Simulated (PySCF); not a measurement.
Gas-phase reaction: Si2N + 5 HF → SiF4.NH3 + SiH2F

Method: PySCF energies plus ideal-gas RRHO corrections (1 bar). † marks an energy on the PBE0/def2-TZVP geometry and frequencies; other levels use their own. 6-31G* has spherical d functions here. Open shells (unrestricted): Si2N (multiplicity 2, electronic degeneracy 4), SiH2F (multiplicity 2); the rest are closed-shell singlets. Spin-orbit splitting is ignored; it lowers the true energy and changes the entropy of Si2N. B3LYP is the form with VWN-RPA correlation. Adducts (SiF4.NH3) have no counterpoise correction, and HF, PBE, BLYP, B3LYP and PBE0 lack dispersion. SiF4.NH3, SiH2F: computed as isolated molecules; such fragments, hydroxides, amides, oligomers or adducts are transient or little studied in the gas. The harmonic model lacks anharmonicity and excited electronic states, which grow with temperature; levels with a mode under 35 cm⁻¹ are left out. Internal rotation in SiF4.NH3 is treated as a harmonic vibration of one conformer, which makes the entropy rough.

```json
[
 {"level": "B3LYP/6-31G*", "ΔE electronic, kJ": "-1074", "ΔH°(298 K), kJ": "-1044", "ΔS°(298 K), J/K": "-534", "ΔG°(1200 K), kJ": "-399"},
 {"level": "M06-2X/def2-TZVP†", "ΔE electronic, kJ": "-969", "ΔH°(298 K), kJ": "-946", "ΔS°(298 K), J/K": "-538", "ΔG°(1200 K), kJ": "-297"},
 {"level": "PBE/def2-SVP", "ΔE electronic, kJ": "-948", "ΔH°(298 K), kJ": "-925", "ΔS°(298 K), J/K": "-531", "ΔG°(1200 K), kJ": "-286"},
 {"level": "PBE/def2-TZVP†", "ΔE electronic, kJ": "-890", "ΔH°(298 K), kJ": "-867", "ΔS°(298 K), J/K": "-538", "ΔG°(1200 K), kJ": "-218"},
 {"level": "PBE0/def2-QZVP†", "ΔE electronic, kJ": "-916", "ΔH°(298 K), kJ": "-893", "ΔS°(298 K), J/K": "-538", "ΔG°(1200 K), kJ": "-243"},
 {"level": "PBE0/def2-SVP†", "ΔE electronic, kJ": "-952", "ΔH°(298 K), kJ": "-929", "ΔS°(298 K), J/K": "-538", "ΔG°(1200 K), kJ": "-280"},
 {"level": "PBE0/def2-TZVP", "ΔE electronic, kJ": "-940", "ΔH°(298 K), kJ": "-917", "ΔS°(298 K), J/K": "-538", "ΔG°(1200 K), kJ": "-267"},
 {"level": "r2SCAN/def2-TZVP†", "ΔE electronic, kJ": "-995", "ΔH°(298 K), kJ": "-972", "ΔS°(298 K), J/K": "-538", "ΔG°(1200 K), kJ": "-323"},
 {"level": "LDA/def2-TZVP†", "ΔE electronic, kJ": "-1011", "ΔH°(298 K), kJ": "-988", "ΔS°(298 K), J/K": "-538", "ΔG°(1200 K), kJ": "-338"}
]
```
ΔH° is lowest at B3LYP/6-31G* and highest at PBE/def2-TZVP†. No reference value is set beside these.
